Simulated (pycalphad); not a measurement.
## Effect of Fe content in Al-Cu-Fe

Source of the numbers: pycalphad with the COST 507 light-alloy database (1999); pressure 1 atm. These are 1990s assessments: newer ones move some temperatures and phases. The system is extrapolated from its subsystems; higher-order compounds may be missing. Phase fractions are per mole of atoms.

Problem. One of these alloys has its liquidus at 843 °C, its solidus at 591 °C, and holds LIQUID 0.88, AL13FE4 0.12 at 677 °C. Which?
(A) Al-1.05Cu-2.7Fe (at.%)
(B) Al-1.05Cu-0.22Fe (at.%)
(C) Al-1.05Cu-1.8Fe (at.%)
(D) Al-1.05Cu-0.9Fe (at.%)
(E) Al-1.05Cu-1.35Fe (at.%)
(F) Al-1.05Cu-3.6Fe (at.%)

Solution. F, Al-1.05Cu-3.6Fe (at.%). The others: Al-1.05Cu-0.22Fe (at.%), liquidus 652, solidus 599; Al-1.05Cu-0.9Fe (at.%), liquidus 667, solidus 598; Al-1.05Cu-1.35Fe (at.%), liquidus 710, solidus 597; Al-1.05Cu-1.8Fe (at.%), liquidus 745, solidus 596; Al-1.05Cu-2.7Fe (at.%), liquidus 800, solidus 594

Database names, with the compositions (at.%) that they take in these runs: AL13FE4: Al 76 Fe 24.
